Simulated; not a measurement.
# Relaxing random alloy of the monoclinic HfO2-TiO2 line, x = 0.25 (96 atoms), part 2 of 4

How does random alloy of the monoclinic HfO2-TiO2 line, x = 0.25 (96 atoms) relax, and what do bonds, charges and levels look like afterwards?

Kohn-Sham DFT, PBE, PAW (set soft_2), plane waves.

The cell: 24 Hf, 64 O and 8 Ti. The host structure and its lattice constant were typed by rule, without a check against the phase diagram. Spin–orbit coupling is left out.

So far. Step 2 (Single point at the start): Neighbours are counted within 2.82 Å (O-Hf), 2.68 Å (O-Ti).

**3. Cell and atoms relaxed**

The cell is relaxed with the atoms, since the starting lattice needn't suit this functional.

Contents of input.yaml:

```yaml
crystal:
  lattice:
    - [10.1515, 0.0, 0.0]
    - [0.0, 10.25025, 0.0]
    - [-1.75224, 0.0, 10.35986]
  atoms:
    [... the 96 atom lines of step 2 ...]
kpoints:
  mp_grid: { grid: [2, 2, 2] }
hamiltonian:
  xc: pbe
scf:
  occupations: { method: fermi_dirac, width: 0.025 }
output:
  forces: true
relax:
  f_tol: 0.04
  max_steps: 150
  cell: {}
```

Launch:

```bash
> dft run input.yaml --threads 6 --pin off --max-ram 102400MiB --backend cuda --events-out ev --progress --plain --runs-dir out
```

Numbers of over 12 decimals in the logs are rounded to 6 here.

What it wrote:

```text
[...]
GPU FFT provider: cuFFT
GPU libraries: cuBLAS 13.8.2, cuFFT 12.4.0, cuSOLVER 12.3.4
Crystal: 96 atoms, lattice volume = 1078.000 Å³
Basis set: ecut = 420 eV, 21059 PW (Γ), exchange–correlation on 144×144×144 points (8 copies of the dense FFT grid, shifted against one another)
Bands: 663, of which v1, the nominal top of the filled ones, is band 552 counted from 1 (551 counted from 0)
Symmetry: 1 space group operations
[...]
k-points: 8
[...]
GPU buffer pool allocated for 373248 grid points (all kernels)
[...]
SCF iter   1: F=—  HF=-433782.982689 eV  |F-HF|=—  |Δ(HF+E_count)|=         —  Δρ=4.91e-3  dr2=4.41e-1  ethr=1.77e-3  ⟨swp⟩=5.0  Hψ=15964  notcnv=0  defer=596
[...]
SCF iter  12: F=-433782.920887 eV  HF=-433782.920887 eV  |F-HF|=7.86e-9  |Δ(HF+E_count)|=  5.24e-10  Δρ=1.34e-6  dr2=2.38e-8  ethr=9.06e-12  ⟨swp⟩=3.0  Hψ=14168  notcnv=0
SCF 1 converged in 12 iterations: F = -433782.920887 eV  dr2 = 2.38e-8
[...]
relax step   1: F+E_penalty+E_count = -433782.92088680 eV  Δ(F+E_penalty+E_count) = +0.000e0 eV  max|allowed force component| = 2.357e0 eV/Å  Δτ_max = 0.0000 Å  P = +4.273 GPa  Ω = 1078.000 Å³  (12 SCF iters, dr2 threshold 1.00e-7 eV, accepted)
[... from here on, the SCF cycles and remarks between the steps are left out ...]
relax step   2: F+E_penalty+E_count = -433786.02552780 eV  Δ(F+E_penalty+E_count) = -3.105e0 eV  max|allowed force component| = 9.779e-1 eV/Å  Δτ_max = 0.1578 Å  P = -2.057 GPa  Ω = 1094.594 Å³  energy of the carried Pulay correction = -8.044e-2 eV  (9 SCF iters, dr2 threshold 9.60e-6 eV, accepted)
relax step   3: F+E_penalty+E_count = -433786.68345505 eV  Δ(F+E_penalty+E_count) = -6.579e-1 eV  max|allowed force component| = 2.019e0 eV/Å  Δτ_max = 0.1658 Å  P = +2.461 GPa  Ω = 1081.102 Å³  energy of the carried Pulay correction = -1.513e-2 eV  (9 SCF iters, dr2 threshold 9.60e-6 eV, accepted)
relax step   4: F+E_penalty+E_count = -433787.09935468 eV  Δ(F+E_penalty+E_count) = -4.159e-1 eV  max|allowed force component| = 4.806e-1 eV/Å  Δτ_max = 0.2000 Å  P = -0.797 GPa  Ω = 1100.713 Å³  energy of the carried Pulay correction = -1.098e-1 eV  (9 SCF iters, dr2 threshold 9.60e-6 eV, accepted)
relax step   5: F+E_penalty+E_count = -433787.19758622 eV  Δ(F+E_penalty+E_count) = -9.823e-2 eV  max|allowed force component| = 1.400e-1 eV/Å  Δτ_max = 0.0668 Å  P = -0.126 GPa  Ω = 1098.330 Å³  energy of the carried Pulay correction = -9.838e-2 eV  (7 SCF iters, dr2 threshold 9.60e-6 eV, accepted)
relax step   6: F+E_penalty+E_count = -433787.21416335 eV  Δ(F+E_penalty+E_count) = -1.658e-2 eV  max|allowed force component| = 5.042e-2 eV/Å  Δτ_max = 0.0258 Å  P = +0.025 GPa  Ω = 1097.285 Å³  energy of the carried Pulay correction = -9.337e-2 eV  (8 SCF iters, dr2 threshold 1.23e-6 eV, accepted)
relax step   7: F+E_penalty+E_count = -433787.21413369 eV  Δ(F+E_penalty+E_count) = +2.966e-5 eV  max|allowed force component| = 7.963e-3 eV/Å  Δτ_max = 0.0062 Å  P = +0.002 GPa  Ω = 1097.499 Å³  energy of the carried Pulay correction = -9.440e-2 eV  (7 SCF iters, dr2 threshold 1.59e-7 eV, accepted)
relax step   8: F+E_penalty+E_count = -433787.32442970 eV  Δ(F+E_penalty+E_count) = -1.103e-1 eV  max|allowed force component| = 8.037e-3 eV/Å  Δτ_max = 0.0000 Å  P = +0.170 GPa  Ω = 1097.499 Å³  stress off target by 2.56e-1 GPa  SCF on the basis re-selected at this cell (its energy is not comparable with the rows above)  (8 SCF iters)
relax step   9: F+E_penalty+E_count = -433787.32041189 eV  Δ(F+E_penalty+E_count) = +4.018e-3 eV  max|allowed force component| = 7.494e-3 eV/Å  Δτ_max = 0.0062 Å  P = +0.020 GPa  Ω = 1098.542 Å³  energy of the carried Pulay correction = -5.038e-3 eV  (8 SCF iters, dr2 threshold 1.64e-7 eV, accepted)
relax step  10: F+E_penalty+E_count = -433787.32538393 eV  Δ(F+E_penalty+E_count) = -4.972e-3 eV  max|allowed force component| = 7.468e-3 eV/Å  Δτ_max = 0.0000 Å  P = +0.024 GPa  Ω = 1098.542 Å³  stress off target by 4.42e-2 GPa  SCF on the basis re-selected at this cell (its energy is not comparable with the rows above)  (6 SCF iters)
[...]
SCF converged after 6 iterations
Free energy (F): -433787.325384 eV
[...]
Internal energy: -433787.325384 eV  (E = F + TS)
E sigma→0 (E₀):  -433787.325384 eV
Fermi energy:    13.991096 eV
[...]
--- Forces (eV/Å), atoms counted from 1 ---
  atom   1  Hf    -0.00186470    -0.00096037     0.00491434
  atom   2  Hf     0.00069804    -0.00078655    -0.00010536
  atom   3  Hf     0.00126274     0.00142638    -0.00250678
  atom   4  Hf    -0.00055976    -0.00279464    -0.00065911
  atom   5  O     -0.00074743    -0.00051641     0.00025570
  atom   6  O      0.00014222     0.00025790    -0.00118005
  atom   7  O      0.00091744     0.00012930    -0.00106398
  atom   8  O     -0.00209102     0.00020577     0.00001457
  atom   9  O     -0.00037700     0.00029852    -0.00169602
  atom  10  O      0.00075666    -0.00058150    -0.00019104
  atom  11  O      0.00069424     0.00007955     0.00133055
  atom  12  O      0.00151821     0.00042662     0.00104086
  atom  13  Ti    -0.00322656    -0.00538871     0.00107774
  atom  14  Hf    -0.00035220     0.00164594    -0.00024583
[...]
atom  95  O     -0.00023738     0.00206925    -0.00173221
  atom  96  O     -0.00014781    -0.00067567    -0.00112007
  max |Σ_I F_I| component: 5.70e-6 eV/Å
--- Stress (GPa, compression-positive) ---
        0.013182       0.000640       0.003011
        0.000640       0.016713      -0.006643
        0.003011      -0.006643       0.042354
  P = ⅓ Tr σ = 0.0241 GPa (0.241 kbar)
--- Band table (eV; the first three rows and the last of 8) ---
[...]
--- Relaxed structure (8 steps of the walk, 8 accepted, 2 SCFs on fresh bases) ---
  F+E_penalty+E_count = -433787.32538393 eV   max|allowed force component| = 7.468e-3 eV/Å   (the final SCF, on the basis selected at the relaxed cell)
  cell:  # Å, volume = 1098.5418 Å³
    - [10.192263, -0.017506, -0.00186337]
    - [-0.017677, 10.263372, -0.023373]
    - [-1.761178, -0.020601, 10.502018]
  atoms:
    - { symbol: Hf, position: [0.140470, 0.014448, 0.100303] }
    - { symbol: Hf, position: [0.363510, 0.269696, 0.146949] }
    - { symbol: Hf, position: [0.368853, 0.476945, 0.403276] }
    - { symbol: Hf, position: [0.139695, 0.226676, 0.357244] }
[...]
- { symbol: O, position: [0.720625, 0.871152, 0.981237] }
```

The job ended after 41 s (1 × NVIDIA H100 80GB HBM3 with 6 threads of AMD EPYC 7R13 (Zen 3), shared host; peak memory 1.5 GiB; 97 s of CPU time).

That memory is the host's; the program planned up to 18.1 GiB on the GPU.

The program notes that the band table was not solved further than the SCF left it.

Step by step:

| step | energy less that of the first step (eV) | largest force component (eV/Å) | pressure (GPa) | volume (Å³) |
| --- | --- | --- | --- | --- |
| 1 | 0.0000 | 2.3569 | 4.27 | 1078.00 |
| 2 | -3.1046 | 0.9779 | -2.06 | 1094.59 |
| 3 | -3.7626 | 2.0194 | 2.46 | 1081.10 |
| 4 | -4.1785 | 0.4806 | -0.80 | 1100.71 |
| 5 | -4.2767 | 0.1400 | -0.13 | 1098.33 |
| 6 | -4.2933 | 0.0504 | 0.03 | 1097.29 |
| 7 | -4.2932 | 0.0080 | 0.00 | 1097.50 |
| 8* | -4.4035 | 0.0080 | 0.17 | 1097.50 |
| 9 | -4.3995 | 0.0075 | 0.02 | 1098.54 |
| 10* | -4.4045 | 0.0075 | 0.02 | 1098.54 |

Relaxation steps marked * repeat the geometry before them on a plane-wave basis chosen anew for their cell, so energy and pressure can jump there.

| cell as run | before | after | change |
| --- | --- | --- | --- |
| a (Å) | 10.152 | 10.192 | +0.4 % |
| b (Å) | 10.250 | 10.263 | +0.1 % |
| c (Å) | 10.507 | 10.649 | +1.3 % |
| α (°) | 90.00 | 90.22 | +0.2 % |
| β (°) | 99.60 | 99.53 | -0.1 % |
| γ (°) | 90.00 | 90.20 | +0.2 % |
| volume (Å³/atom) | 11.23 | 11.44 | +1.9 % |

The atoms that moved most (Å, as changes of fractional coordinates times the final cell):

| atom | dx | dy | dz | length |
| --- | --- | --- | --- | --- |
| O48 | -0.139 | -0.024 | -0.311 | 0.342 |
| O45 | 0.084 | 0.105 | -0.273 | 0.304 |
| O47 | -0.191 | 0.149 | 0.135 | 0.277 |
| O46 | -0.022 | 0.033 | 0.238 | 0.241 |
| Ti37 | -0.074 | 0.180 | 0.132 | 0.235 |
| O30 | -0.065 | -0.193 | -0.090 | 0.223 |
| O34 | 0.063 | 0.046 | 0.191 | 0.206 |
| Ti26 | 0.192 | -0.040 | 0.044 | 0.201 |

The relaxation changed the energy by -45.9 meV/atom, and atoms moved by 0.13 Å r.m.s., 0.34 Å at most.

**4. Distances and neighbours after relaxation**

Bonds before and after, by the cutoffs listed below:

| pair | bonds before | bonds after | mean before (Å) | mean after (Å) | spread before (Å) | spread after (Å) |
| --- | --- | --- | --- | --- | --- | --- |
| O-Hf | 168 | 168 | 2.125 | 2.156 | 0.078 | 0.086 |
| O-Ti | 56 | 56 | 2.131 | 2.101 | 0.084 | 0.197 |

Density 8.60 g/cm³, 11.44 Å³ an atom.

g(r), total and by pair (bins of 0.2 Å):

| r (Å) | total | O-O | O-Hf | O-Ti | Hf-Hf | Hf-Ti | Ti-Ti |
| --- | --- | --- | --- | --- | --- | --- | --- |
| 1.80 | 0.24 | 0.00 | 0.00 | 2.20 | 0.00 | 0.00 | 0.00 |
| 2.00 | 1.69 | 0.00 | 3.15 | 5.71 | 0.00 | 0.00 | 0.00 |
| 2.20 | 2.34 | 0.00 | 6.50 | 1.62 | 0.00 | 0.00 | 0.00 |
| 2.40 | 0.58 | 0.49 | 0.68 | 1.21 | 0.00 | 0.00 | 0.00 |
| 2.60 | 1.29 | 2.80 | 0.00 | 0.39 | 0.00 | 0.00 | 0.00 |
| 2.80 | 1.04 | 2.35 | 0.00 | 0.00 | 0.00 | 0.00 | 0.00 |
| 3.00 | 0.92 | 2.06 | 0.00 | 0.00 | 0.00 | 0.00 | 0.00 |
| 3.20 | 0.30 | 0.47 | 0.00 | 0.00 | 0.14 | 1.08 | 5.25 |
| 3.40 | 0.86 | 0.49 | 0.02 | 0.00 | 7.02 | 4.13 | 3.53 |
| 3.60 | 1.06 | 0.91 | 1.15 | 0.91 | 1.20 | 2.17 | 1.07 |
| 3.80 | 1.19 | 0.86 | 1.33 | 1.96 | 0.81 | 1.56 | 3.83 |
| 4.00 | 1.38 | 1.31 | 1.33 | 1.07 | 2.49 | 1.69 | 0.82 |
| 4.20 | 1.07 | 0.91 | 1.36 | 1.72 | 0.18 | 0.26 | 0.00 |
| 4.40 | 1.14 | 0.68 | 1.86 | 1.71 | 0.08 | 0.57 | 0.00 |
| 4.60 | 0.93 | 0.55 | 1.39 | 1.54 | 0.51 | 0.33 | 0.00 |
| 4.80 | 0.86 | 0.67 | 1.34 | 1.00 | 0.00 | 0.00 | 0.00 |
| 5.00 | 0.74 | 0.86 | 0.63 | 0.51 | 0.84 | 0.72 | 1.62 |
| 5.20 | 1.02 | 1.44 | 0.46 | 0.47 | 1.65 | 1.50 | 2.02 |
| 5.40 | 1.32 | 1.90 | 0.90 | 1.06 | 0.69 | 0.47 | 0.46 |
| 5.60 | 0.84 | 0.84 | 0.90 | 0.90 | 0.24 | 0.94 | 2.17 |
| 5.80 | 1.07 | 1.00 | 0.97 | 0.94 | 2.21 | 1.44 | 0.82 |
| 6.00 | 0.73 | 0.73 | 0.72 | 0.86 | 0.55 | 0.89 | 0.00 |
| 6.20 | 1.08 | 1.50 | 0.70 | 0.62 | 1.14 | 1.12 | 0.35 |
| 6.40 | 1.08 | 1.04 | 1.05 | 0.91 | 1.44 | 1.72 | 1.01 |
| 6.60 | 0.95 | 0.64 | 1.13 | 1.23 | 1.41 | 1.36 | 1.59 |
| 6.80 | 1.11 | 0.81 | 1.50 | 1.46 | 0.89 | 0.79 | 0.59 |
| 7.00 | 0.68 | 0.54 | 0.93 | 0.94 | 0.00 | 0.56 | 0.00 |
| 7.20 | 1.16 | 1.17 | 1.03 | 1.03 | 1.63 | 1.61 | 1.58 |

Bonds by pair of elements; cutoffs follow the first minimum of g(r), held within bounds set by covalent radii, and pairs that aren't listed don't count as bonded:

| pair A-B | cutoff (Å) | bonds | mean length (Å) | spread (Å) | shortest (Å) | B about A | A about B |
| --- | --- | --- | --- | --- | --- | --- | --- |
| O-Hf | 2.82 | 168 | 2.16 | 0.086 | 2.02 | 2.62 | 7 |
| O-Ti | 2.98 | 56 | 2.10 | 0.197 | 1.85 | 0.875 | 7 |

How many atoms have how many bonded neighbours:

| element | mean | 3 | 4 | 7 |
| --- | --- | --- | --- | --- |
| Hf | 7 | 0 | 0 | 24 |
| O | 3.5 | 32 | 32 | 0 |
| Ti | 7 | 0 | 0 | 8 |

Bond angles, per cent of each kind in bins of 5°:

| angle (°) | O-Hf-O | O-Ti-O | Hf-O-Hf | Hf-O-Ti | Ti-O-Ti |
| --- | --- | --- | --- | --- | --- |
| 65–70 | 0.4 | 2.4 | 0.0 | 0.0 | 0.0 |
| 70–75 | 21.4 | 25.0 | 0.0 | 0.0 | 0.0 |
| 75–80 | 11.7 | 5.9 | 0.0 | 0.0 | 0.0 |
| 80–85 | 9.3 | 7.7 | 0.0 | 0.0 | 0.0 |
| 85–90 | 13.1 | 11.3 | 0.0 | 0.0 | 0.0 |
| 90–95 | 1.2 | 4.2 | 1.2 | 5.0 | 4.5 |
| 95–100 | 0.2 | 0.6 | 10.8 | 11.0 | 9.1 |
| 100–105 | 3.6 | 1.2 | 26.5 | 16.0 | 22.7 |
| 105–110 | 1.0 | 5.4 | 32.5 | 28.0 | 22.7 |
| 110–115 | 3.6 | 6.6 | 7.2 | 14.0 | 18.2 |
| 115–120 | 8.5 | 5.4 | 0.0 | 1.0 | 4.5 |
| 120–125 | 2.0 | 0.6 | 0.0 | 1.0 | 0.0 |
| 125–130 | 0.4 | 0.0 | 0.6 | 2.0 | 4.5 |
| 130–135 | 3.8 | 1.8 | 7.2 | 11.0 | 0.0 |
| 135–140 | 2.8 | 3.6 | 2.4 | 2.0 | 0.0 |
| 140–145 | 5.9 | 7.1 | 8.4 | 3.0 | 0.0 |
| 145–150 | 1.6 | 5.4 | 3.0 | 4.0 | 13.6 |
| 150–155 | 2.2 | 0.0 | 0.0 | 2.0 | 0.0 |
| 155–160 | 2.6 | 1.2 | 0.0 | 0.0 | 0.0 |
| 160–165 | 1.2 | 0.0 | 0.0 | 0.0 | 0.0 |
| 165–170 | 3.4 | 3.0 | 0.0 | 0.0 | 0.0 |
| 170–175 | 0.2 | 1.8 | 0.0 | 0.0 | 0.0 |

Bond angles (no mean is given where the spread exceeds 20°):

| angle | count | mean (°) | spread (°) |
| --- | --- | --- | --- |
| O-Hf-O | 504 | - | - |
| O-Ti-O | 168 | - | - |
| Hf-O-Hf | 166 | 112 | 14.9 |
| Hf-O-Ti | 100 | 113 | 15.1 |
| Ti-O-Ti | 22 | 113 | 15.6 |

Bond length by coordination (bonds to H left out):

| element | coordination | atoms | mean bond length (Å) |
| --- | --- | --- | --- |
| O | 3 | 32 | 2.06 |
| O | 4 | 32 | 2.20 |

For some of the pairs, g(r) has its first main peak near 2.63 Å (O-O), 2.14 Å (O-Hf), 1.98 Å (O-Ti), 3.43 Å (Hf-Hf), 3.43 Å (Hf-Ti) and 3.27 Å (Ti-Ti). With the cutoffs above, all Hf atoms have 7, 50 % of O atoms have 3 and as many 4 and all Ti atoms have 7 bonded neighbours.

(Part 2 of 4 ends here.)

[Logs are printed without paths, hosts, clocks, repeated set-up lines and the standing remarks that a program may print on its own settings, such as how far it seeks lower states.]

[Hosts, paths, dates, database ids (printed as entryN), source tags and the programs' standing remarks are cut or masked in the printed files.]
